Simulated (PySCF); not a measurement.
Gas-phase reaction: 2 TiCl₃NH₂ + H₂ + 2 Cl = 2 TiCl₄ + 2 NH₃

Energies from PySCF, thermal terms from the rigid-rotor harmonic-oscillator model, ideal gas at 1 bar. † marks an energy on the PBE0/def2-TZVP geometry and frequencies. MP2 and CCSD(T) freeze the core. Open shells (unrestricted): Cl (multiplicity 2); the rest are closed-shell singlets. Spin-orbit splitting is ignored; it lowers the true energy and changes the entropy of Cl. B3LYP is the form with VWN-RPA correlation. TiCl₃NH₂: computed as isolated molecules; such fragments, hydroxides, amides, oligomers or adducts are transient or little studied in the gas. MP2 isn't extrapolated to the basis-set limit. CCSD(T) isn't extrapolated to the basis-set limit. Warning, large T1 diagnostic: TiCl₄, TiCl₃NH₂ (CCSD(T)/def2-SVP†).

| level | ΔH°(298 K), kJ |
|---|---|
| B3LYP/def2-TZVP† | -523 |
| BLYP/def2-TZVP† | -528 |
| CCSD(T)/def2-SVP† | -484 |
| M06-2X/def2-TZVP† | -523 |
| MP2/def2-SVP† | ? |
| MP2/def2-TZVPP† | ? |
| PBE/def2-TZVP† | ? |

Problem. What belongs in the gaps?

Solution. 
- MP2/def2-SVP†, ΔH°(298 K), kJ: -515
- MP2/def2-TZVPP†, ΔH°(298 K), kJ: -572
- PBE/def2-TZVP†, ΔH°(298 K), kJ: -566
